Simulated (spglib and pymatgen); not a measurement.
# CsErO₂ structure problem

```
CELL_PARAMETERS angstrom
      3.49431     0.00000     0.00000
     -1.74715     3.02616     0.00000
      0.00000     0.00000    13.62849
ATOMIC_POSITIONS crystal
  Cs 0.33333 0.66667 0.75000
  Cs 0.66667 0.33333 0.25000
  Er 0.00000 0.00000 0.00000
  Er 0.00000 0.00000 0.50000
  O  0.33333 0.66667 0.41880
  O  0.66667 0.33333 0.58120
  O  0.66667 0.33333 0.91880
  O  0.33333 0.66667 0.08120
```

### Question
Give the reciprocal lattice vectors (with 2π) and the volume of the Brillouin zone.

### Answer
rows in 1/Å:
```
1.7981  1.0381  0.0000
0.0000  2.0763  0.0000
0.0000  0.0000  0.4610
```

Zone volume 1.721 Å⁻³.

### Question
Reduce the Γ-centred 12×12×4 Monkhorst–Pack mesh by symmetry and time reversal: how many points are left?

### Answer
57 of 576.

Structure: Materials Project mp-754055, relaxed with DFT. (spglib and pymatgen; tolerance 0.01 Å.)
